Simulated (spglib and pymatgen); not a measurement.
Space group P6₃/mmc (No. 194); a = b = 5.5883 Å, c = 8.6839 Å, α = β = 90.00°, γ = 120.00°

```tsv
atom	site	symmetry	x	y	z
Ca	4f	3m.	0.3333	0.6667	0.0578
Zn	2a	-3m.	0.0000	0.0000	0.0000
Zn	6h	mm2	0.3312	0.1656	0.2500
```

All Ca atoms are moved by 0.15 Å along [100], the rest is kept.

### Question
Give the symmetry of the changed crystal and its independent sites.

### Answer
Orthorhombic, point group mm2 (order 4, from 24), Pearson symbol oS24. (No energy is implied.) Sites in one of the equivalent settings:

Space group Ama2 (No. 40); a = 8.6839 Å, b = 9.6792 Å, c = 5.5883 Å, α = β = γ = 90.00°

```json
[
 {"atom": "Ca", "site": "8c", "symmetry": "1", "x": "0.0578", "y": "0.1667", "z": "0.5268"},
 {"atom": "Zn", "site": "4a", "symmetry": "..2", "x": "0.0000", "y": "0.0000", "z": "0.0000"},
 {"atom": "Zn", "site": "4b", "symmetry": "m..", "x": "0.2500", "y": "0.1656", "z": "0.0000"},
 {"atom": "Zn", "site": "4b", "symmetry": "m..", "x": "0.7500", "y": "0.0828", "z": "0.2484"},
 {"atom": "Zn", "site": "4b", "symmetry": "m..", "x": "0.2500", "y": "0.4172", "z": "0.2516"}
]
```

The structure is the DFT-relaxed one (GGA, GGA+U or r2SCAN) of Materials Project entry mp-13364. (spglib and pymatgen; tolerance 0.01 Å.)
